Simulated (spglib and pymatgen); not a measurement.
**Zr₃Au in Pm-3n**

```cif
data_Au2Zr6
_chemical_formula_sum 'Zr6 Au2'
_space_group_name_H-M_alt 'Pm-3n'
_space_group_IT_number 223
_space_group_name_Hall '-P 4n 2 3'
_cell_length_a 5.50804
_cell_length_b 5.50804
_cell_length_c 5.50804
_cell_angle_alpha 90.000
_cell_angle_beta 90.000
_cell_angle_gamma 90.000
loop_
_atom_site_label
_atom_site_type_symbol
_atom_site_symmetry_multiplicity
_atom_site_Wyckoff_symbol
_atom_site_fract_x
_atom_site_fract_y
_atom_site_fract_z
_atom_site_occupancy
Zr1 Zr 6 c 0.00000 0.50000 0.25000 1
Au1 Au 2 a 0.00000 0.00000 0.00000 1
```

**Question.** How many optical modes are there at Γ, of which symmetry, and which show in IR and Raman spectra?

**Answer.** Point group m-3m, 8 atoms in the primitive cell, 24 modes. Γ = A2g + Eg + T1g + T2g + 3T1u + 2T2u. Acoustic: T1u. IR active: 2T1u. Raman active: Eg + T2g. Silent: A2g + T1g + 2T2u. (Labels as in phonopy's character tables, standard setting.)

Structure: Materials Project mp-11263, relaxed with DFT. (spglib and pymatgen; tolerance 0.01 Å.)
